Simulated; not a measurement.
A self-consistent single point of a (001) slab of Be (cut from a parent of space group no. 194; 6 atoms in the cell) with the unnamed code.

Computed with PBE (plane waves, PAW; the unnamed code).

```xyz
6
Lattice="2.2786 0.0000 0.0000 -1.1393 1.9733 0.0000 0.0000 0.0000 22.9052" Properties=species:S:1:pos:R:3 pbc="T T T"
Be     1.1393     0.6578     7.0000
Be     0.0000     1.3155     8.7810
Be     1.1393     0.6578    10.5621
Be     0.0000     1.3155    12.3431
Be     1.1393     0.6578    14.1242
Be     0.0000     1.3155    15.9052
```

Reference input (self-consistent single point, DFT, PBE, plane waves, default PAW files): basis.ecutwfc = 30.9 Ry; kpoints.mp_grid.grid = 15 15 1; hamiltonian.xc = pbe; hamiltonian.pseudopotentials = {kind: paw} (the program's default PAW files); scf.occupations.method = fermi_dirac; scf.occupations.width = 0.0073 Ry. This run's input differs from it in these lines:

Input for the unnamed code:
```diff
@@ -15,3 +15,3 @@
 kpoints:
-  mp_grid: { grid: [15, 15, 1] }
+  mp_grid: { grid: [36, 36, 1] }
 hamiltonian:
```

Output, abridged:

```
SCF iter   1: F=—  HF=-555.581668 eV  |F-HF|=—  |Δ(HF+E_count)|=         —  Δρ=1.95e-3  dr2=9.04e-3  ethr=1.77e-3  ⟨swp⟩=10.4  Hψ=16548  notcnv=0  defer=28
all-band conjugate gradients solve this SCF's bands
preconditioner: auto → LDOS
SCF iter   2: F=—  HF=-555.582494 eV  |F-HF|=—  |Δ(HF+E_count)|=   8.26e-4  Δρ=8.90e-4  dr2=2.46e-3  ethr=7.54e-5  ⟨swp⟩=2.5  Hψ=3463  notcnv=0  defer=58
SCF iter   3: F=—  HF=-555.581826 eV  |F-HF|=—  |Δ(HF+E_count)|=   6.68e-4  Δρ=2.41e-4  dr2=2.13e-4  ethr=2.05e-5  ⟨swp⟩=2.3  Hψ=2281  notcnv=0  defer=58
SCF iter   4: F=—  HF=-555.581785 eV  |F-HF|=—  |Δ(HF+E_count)|=   4.13e-5  Δρ=4.91e-5  dr2=1.29e-5  ethr=1.77e-6  ⟨swp⟩=2.6  Hψ=2343  notcnv=0  defer=58
SCF iter   5: F=—  HF=-555.581719 eV  |F-HF|=—  |Δ(HF+E_count)|=   6.58e-5  Δρ=1.16e-5  dr2=4.70e-7  ethr=1.07e-7  ⟨swp⟩=1.6  Hψ=1774  notcnv=0  defer=58
SCF iter   6: F=-555.581719 eV  HF=-555.581719 eV  |F-HF|=1.41e-8  |Δ(HF+E_count)|=   3.66e-7  Δρ=1.70e-6  dr2=4.94e-9  ethr=8.33e-10  ⟨swp⟩=11.3  Hψ=10736  notcnv=0
SCF 1 converged in 6 iterations: F = -555.581719 eV  dr2 = 4.94e-9
Free energy (F): -555.581719 eV
Internal energy: -555.540953 eV  (E = F + TS)
E sigma→0 (E₀):  -555.561336 eV
Entropy (-TS):   -0.040767 eV (-6.794 meV/atom)
Fermi energy:    0.702824 eV
--- Forces (eV/Å), atoms counted from 1 ---
  atom   1  Be    -0.00000000     0.00000000    -0.17540940
  atom   2  Be     0.00000000    -0.00000000     0.08509111
  atom   3  Be    -0.00000000     0.00000000    -0.00397212
  atom   4  Be    -0.00000000    -0.00000000     0.00397212
  atom   5  Be     0.00000000     0.00000000    -0.08509111
  atom   6  Be     0.00000000    -0.00000000     0.17540940
--- Stress (GPa, compression-positive) ---
       -3.477537      -0.000000      -0.000000
       -0.000000      -3.477537      -0.000000
        0.000000      -0.000000       1.733653
  P = ⅓ Tr σ = -1.7405 GPa (-17.405 kbar)
  The stress holds the Pulay correction. Without it, at fixed plane waves, as pw.x and ABINIT print it: P = -1.7603 GPa
```

The run converged in 6 iterations. Against the reference run the free energy stays essentially unchanged (within 1 meV/atom) and the largest force goes from 0.161 to 0.175 eV/Å.

The starting cell has typed, rounded lattice constants, without a prior relaxation at this level. The slab is cut from that crystal, and its faces are unrelaxed. Its lattice was rescaled by up to half a per cent.
